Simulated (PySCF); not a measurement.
Gas-phase reaction: 4 HPO₂ ⇌ P₄ + 6 O + 2 H₂O

Method: PySCF energies plus ideal-gas RRHO corrections (1 bar). † marks an energy on the PBE0/def2-TZVP geometry and frequencies. Open shells (unrestricted): O (multiplicity 3); the rest are closed-shell singlets. Spin-orbit splitting is ignored; it lowers the true energy and changes the entropy of O. HPO₂: computed as isolated molecules; such fragments, hydroxides, amides, oligomers or adducts are transient or little studied in the gas.

PBE0/def2-SVP† gives ΔH°(298 K) = 2642 kJ.

### Question
What do r2SCAN/def2-TZVP†, M06-2X/def2-TZVP†, ωB97M-V/def2-TZVP† give?

### Answer
r2SCAN/def2-TZVP†: 2884 kJ; M06-2X/def2-TZVP†: 2879 kJ; ωB97M-V/def2-TZVP†: 2960 kJ. For scale, ΔH°(298 K) is 2642 kJ at this level, 2960 kJ at ωB97M-V/def2-TZVP†, and runs from 1477 to 5242 kJ over the 20 levels computed.
